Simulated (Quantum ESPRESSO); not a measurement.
## Quick settings and what they miss: Zr₂CuSb₃ (P1, 6 atoms in the cell)

Self-consistent single point.

```xyz
6
Lattice="3.9344 0.0000 0.0000 0.0000 3.9344 0.0000 0.0000 0.0000 8.6676" Properties=species:S:1:pos:R:3 pbc="T T T"
Zr     0.0116     1.9263     6.3659
Zr     1.9710     0.0173     2.3010
Cu    -0.0349    -0.0013    -0.0137
Sb     1.9727     1.9701     0.0178
Sb     0.0187     1.9873     3.2967
Sb     1.9624     0.0019     5.3674
```

Computed with PBEsol, PSlibrary PAW (PBE) pseudopotentials (plane waves; Quantum ESPRESSO 7.5).

Base settings: ecutwfc = 55 Ry; ecutrho = 330 Ry; occupations = smearing; smearing = mp; degauss = 0.019992 Ry; input_dft = pbesol; K_POINTS = automatic 5 5 2 0 0 0; conv_thr = 1e-10 Ry; mixing_beta = 0.3.

Tight run (finer mesh or higher cutoff; not a proven limit): ecutwfc: 55 Ry → 77 Ry; ecutrho: 330 Ry → 462 Ry; conv_thr: 1e-10 Ry → 7.3e-11 Ry; K_POINTS: automatic 5 5 2 0 0 0 → automatic 7 7 3 0 0 0. It gave Fermi level (on the code's own zero) 10.36 eV; pressure -4.10 GPa; largest force (vector length) 0.552 eV/Å.

Quick runs, as changes from the base:
- A: the base itself
- B: ecutwfc: 55 Ry → 44 Ry; ecutrho: 330 Ry → 264 Ry; K_POINTS: automatic 5 5 2 0 0 0 → automatic 2 2 2 0 0 0
- C: ecutwfc: 55 Ry → 38 Ry; ecutrho: 330 Ry → 228 Ry; K_POINTS: automatic 5 5 2 0 0 0 → automatic 4 4 4 0 0 0
- D: ecutwfc: 55 Ry → 33 Ry; ecutrho: 330 Ry → 198 Ry; input_dft: pbesol → default; pseudopotentials: {Zr: Zr.pbe-spn-kjpaw_psl.1.0.0.UPF, Cu: Cu.pbe-dn-kjpaw_psl.1.0.0.UPF, Sb: Sb.pbe-n-kjpaw_psl.1.0.0.UPF} → {Zr: Zr.pz-spn-kjpaw_psl.1.0.0.UPF, Cu: Cu.pz-dn-kjpaw_psl.1.0.0.UPF, Sb: Sb.pz-n-kjpaw_psl.1.0.0.UPF}; K_POINTS: automatic 5 5 2 0 0 0 → automatic 1 1 1 0 0 0 [LDA (PZ)]
- E: ecutwfc: 55 Ry → 28 Ry; ecutrho: 330 Ry → 168 Ry; smearing: mp → cold; K_POINTS: automatic 5 5 2 0 0 0 → automatic 2 2 2 1 1 1

Energies are extrapolated to zero smearing width, which holds to low order in the width alone (under cold and Methfessel-Paxton smearing the free energy itself is taken).

Dashes: energy of D, another energy zero.

† marks runs with another functional, U, potentials or spin treatment: their distance from the tight run is not a convergence error alone.

The count of work is k-points × plane waves × bands × iterations; it is no time. Core times come from one kind of shared machine and are given to one figure; runs under 30 s give none.

The starting cell comes from a database of computed structures (which also holds hypothetical and non-ambient phases and stackings), without a prior relaxation at this level. Its atoms were displaced at random from the sites of space group no. 115. Spin polarisation is off. In the base run, with a pressure of about -4 GPa the cell is away from its equilibrium volume at this level. Without a gap this mesh is coarse (it stands for a supercell whose shortest vector is 17 Å).

```
run  energy less tight (meV/atom)  pressure less tight (GPa)  largest miss in a force vector (eV/Å)  count of work / tight  core time / tight (rough)
---  ----------------------------  -------------------------  -------------------------------------  ---------------------  -------------------------
A                            10.4                       0.06                                  0.222                   0.20                        0.2
B                            68.4                      -0.70                                  0.668                  0.049                        0.1
C                            31.9                      -0.44                                  0.112                   0.16                        0.2
D†                              –                       1.70                                  3.472                 0.0040                       0.03
E                            51.6                     -10.60                                  0.525                  0.011                       0.04
```

Among the runs at the tight run's level, the energy misses run from 10.4 to 68.4 meV/atom.

Left out of this page: 1 run of the series outside the window shown, repeating another row's setting, or not comparable.
